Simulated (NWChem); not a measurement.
System meant: CH$_{6}$AuOP; SMILES [PH3]->[Au][O]C

The following NWChem deck was run.

```
start job
memory heap 200 mb stack 900 mb global 1100 mb
geometry units angstroms noautoz
  Au    -0.083312     0.005444    -0.000763
  O     -0.438628    -1.932160    -0.000661
  C      0.573566    -2.878975     0.000735
  H      1.239021    -2.829657     0.889236
  H      0.120006    -3.890021     0.006533
  H      1.233583    -2.837275    -0.892229
  P      0.181347     2.221861     0.000107
  H      0.700278     2.847565    -1.161507
  H      1.047377     2.794839     0.964734
  H     -0.957799     3.040793     0.205582
end
basis spherical
  * library def2-svp
end
ecp
  Au library def2-ecp
end
dft
  xc pbe0
  iterations 4
  mulliken
end
task dft energy
```

End of the output:

```
    Atom       Charge   Shell Charges
 -----------   ------   -------------------------------------------------------
    1 Au  19    19.18   0.00  0.02  1.04  0.90  0.62  0.41  4.95  1.17  0.32  7.86  1.86  0.02
    2 O    8     8.34   1.97  0.92  0.63  2.72  2.08  0.02
    3 C    6     5.94   1.96  0.57  0.31  1.80  1.16  0.14
    4 H    1     1.00   0.66  0.28  0.06
    5 H    1     0.99   0.66  0.28  0.06
    6 H    1     1.00   0.66  0.28  0.06
    7 P   15    14.48   2.00  1.94  0.77  0.43  5.81  1.54  1.75  0.23
    8 H    1     1.02   0.64  0.34  0.05
    9 H    1     1.02   0.64  0.34  0.05
   10 H    1     1.02   0.64  0.34  0.05

 center of mass
 --------------
 x =  -0.04520672 y =   0.02303857 z =  -0.00011376

 moments of inertia (a.u.)
 ------------------
        1331.210593544924           0.000000000000          -0.000000000000
           0.000000000000          66.967926569975           0.000000000000
          -0.000000000000           0.000000000000        1370.041858710945

     Multipole analysis of the density
     ---------------------------------

     L   x y z        total         alpha         beta         nuclear
     -   - - -        -----         -----         ----         -------
     0   0 0 0     -0.000000    -27.000000    -27.000000     54.000000

     1   1 0 0      0.603161     -4.150198     -4.150198      8.903557
     1   0 1 0      2.210710      1.328711      1.328711     -0.446712
     1   0 0 1      0.000698     -0.010844     -0.010844      0.022386

     2   2 0 0    -37.705386    -36.296608    -36.296608     34.887830
     2   1 1 0     -1.516107      4.552910      4.552910    -10.621928
     2   1 0 1      0.010379      0.006778      0.006778     -0.003176
     2   0 2 0    -32.791939   -391.343798   -391.343798    749.895658
     2   0 1 1      0.013006     -0.004824     -0.004824      0.022654
     2   0 0 2    -37.582797    -25.770932    -25.770932     13.959068

 ------------------------------------------------------------------------
 dft energy failed                                                                                  0
 ------------------------------------------------------------------------
 ------------------------------------------------------------------------
  current input line :
    26: task dft energy
 ------------------------------------------------------------------------
 ------------------------------------------------------------------------
 This type of error is most commonly associated with calculations not reaching convergence criteria
 ------------------------------------------------------------------------
 For more information see the NWChem manual at https://nwchemgit.github.io

0:dft energy failed:Received an Error in Communication
```

Q: Find the fault in this run and fix the input.

A: The run did not converge; its last values are not results. Cause: the SCF was allowed too few iterations. This input runs:
```
start job
memory heap 200 mb stack 900 mb global 1100 mb
geometry units angstroms noautoz
  Au    -0.083312     0.005444    -0.000763
  O     -0.438628    -1.932160    -0.000661
  C      0.573566    -2.878975     0.000735
  H      1.239021    -2.829657     0.889236
  H      0.120006    -3.890021     0.006533
  H      1.233583    -2.837275    -0.892229
  P      0.181347     2.221861     0.000107
  H      0.700278     2.847565    -1.161507
  H      1.047377     2.794839     0.964734
  H     -0.957799     3.040793     0.205582
end
basis spherical
  Au library def2-svp
  O library def2-svp
  C library def2-svp
  H library def2-svp
  P library def2-svp
end
ecp
  Au library def2-ecp
end
dft
  xc pbe0
  iterations 150
  mulliken
end
task dft energy
```
It converges to -593.55846 Ha (PBE0/def2-SVP with def2 effective core potentials on Au).
